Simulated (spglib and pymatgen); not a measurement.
YPt structure problem

```
CELL_PARAMETERS angstrom
      7.04623     0.00000     0.00000
      0.00000     4.51369     0.00000
      0.00000     0.00000     5.55213
ATOMIC_POSITIONS crystal
  Y  0.18198 0.25000 0.63963
  Y  0.81802 0.75000 0.36037
  Y  0.31802 0.75000 0.13963
  Y  0.68198 0.25000 0.86037
  Pt 0.04284 0.25000 0.15288
  Pt 0.95716 0.75000 0.84712
  Pt 0.45716 0.75000 0.65288
  Pt 0.54284 0.25000 0.34712
```

Problem. Compute the reciprocal basis b1, b2, b3 (a_i·b_j = 2π δ_ij).

Solution. rows in 1/Å:
```
0.8917  0.0000  0.0000
0.0000  1.3920  0.0000
0.0000  0.0000  1.1317
```

Zone volume 1.405 Å⁻³.

Problem. Reduce the Γ-centred 6×8×6 Monkhorst–Pack mesh by symmetry and time reversal: how many points are left?

Solution. 80 of 288.

Structure: Materials Project mp-1025448, relaxed with DFT. (spglib and pymatgen; tolerance 0.01 Å.)
